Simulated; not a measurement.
In(Me)2 (C2H6In), SMILES [CH3][In][CH3], multiplicity 2.

Geometry: PBE0-D3(BJ)/def2-SVP. The spin state was assumed, not searched. The isomer is the one that the SMILES or the coordinates give; other isomers of the formula were not compared. The def2 effective core potentials stand for the cores of In; spin–orbit coupling is left out.

Two levels are set side by side: PBE/def2-SVPD and PBE0/def2-SVPD. Energy differences of separate SCF runs at the same geometry; the states with an electron removed or added have multiplicity 1 and 1. Differences are taken from unrounded values.

| quantity | PBE0 |
|---|---|
| vertical ionisation energy (eV) | 6.89 |
| vertical electron affinity (eV) | 0.70 |

Problem. What does PBE give, and how far is it from PBE0? (An estimate is asked for; the answer gives what the named calculation found.)

Solution. 
| quantity | PBE | PBE minus PBE0 |
|---|---|---|
| vertical ionisation energy (eV) | 6.78 | -0.11 |
| vertical electron affinity (eV) | 0.76 | 0.06 |
